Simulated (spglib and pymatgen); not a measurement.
**K2NaDyCl6 structure problem**

Space group Fm-3m (No. 225); a = 10.724 Å, b = 10.724 Å, c = 10.724 Å, α = 90.00°, β = 90.00°, γ = 90.00°

```tsv
atom	site	symmetry	x	y	z
K	8c	-43m	0.2500	0.2500	0.2500
Na	4b	m-3m	0.5000	0.5000	0.5000
Dy	4a	m-3m	0.0000	0.0000	0.0000
Cl	24e	4m.m	0.0000	0.0000	0.2450
```

Task: List the strongest reflections for Cu Kα radiation (λ = 1.54184 Å).

Result: Simulated powder pattern, Cu Kα, λ = 1.54184 Å (kinematic, ideal powder, no thermal factors, no anomalous dispersion; the 30 strongest lines at most, above 1 %, up to 2θ = 90°):

| 2θ (°) | d (Å) | I/Imax (%) | hkl |
|---|---|---|---|
| 14.30 | 6.192 | 88 | (111) |
| 16.53 | 5.362 | 75 | (200) |
| 23.46 | 3.792 | 79 | (220) |
| 27.59 | 3.233 | 50 | (311) |
| 28.84 | 3.096 | 12 | (222) |
| 33.42 | 2.681 | 100 | (400) |
| 36.52 | 2.460 | 22 | (331) |
| 37.51 | 2.398 | 39 | (420) |
| 41.24 | 2.189 | 37 | (422) |
| 43.87 | 2.064 | 23 | (511)+(333) |
| 47.99 | 1.896 | 66 | (440) |
| 50.34 | 1.813 | 23 | (531) |
| 51.10 | 1.787 | 20 | (442)+(600) |
| 54.08 | 1.696 | 17 | (620) |
| 56.25 | 1.635 | 7.3 | (533) |
| 59.74 | 1.548 | 22 | (444) |
| 61.78 | 1.502 | 13 | (551)+(711) |
| 62.45 | 1.487 | 8.9 | (640) |
| 65.09 | 1.433 | 19 | (642) |
| 67.03 | 1.396 | 12 | (731)+(553) |
| 70.21 | 1.341 | 9.7 | (800) |
| 72.71 | 1.300 | 11 | (644)+(820) |
| 75.18 | 1.264 | 8.9 | (822)+(660) |
| 77.01 | 1.238 | 7.5 | (751)+(555) |
| 80.03 | 1.199 | 27 | (840) |
| 81.83 | 1.177 | 8.2 | (753)+(911) |
| 82.42 | 1.170 | 7.9 | (842) |
| 84.81 | 1.143 | 4.4 | (664) |
| 86.59 | 1.124 | 5.7 | (931) |
| 89.55 | 1.095 | 21 | (844) |

Coordinates from mp-1111648 of the Materials Project (computed, not measured). Worked out with spglib and pymatgen to 0.01 Å.
